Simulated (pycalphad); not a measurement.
# Effect of Ti content in W-Ti

Source of the numbers: pycalphad with the COST 507 light-alloy database (1999); pressure 1 atm. The database dates from 1999; later assessments differ in places, in temperatures and in the compounds included. Phase fractions are per mole of atoms. Kinetics are ignored, which matters at the lower temperatures.

```csv
alloy,liquidus (K),first solid,solidus (K),phases at 1300 K
W-6.554Ti (wt.%),3425,bcc,2672,bcc 1.00
W-9.319Ti (wt.%),3355,bcc,2511,bcc 1.00
W-16.11Ti (wt.%),?,bcc,?,bcc 1.00
```

**Question.** Some entries are withheld; supply them.

**Answer.** 
- W-16.11Ti (wt.%), liquidus (K): 3222
- W-16.11Ti (wt.%), solidus (K): 2358
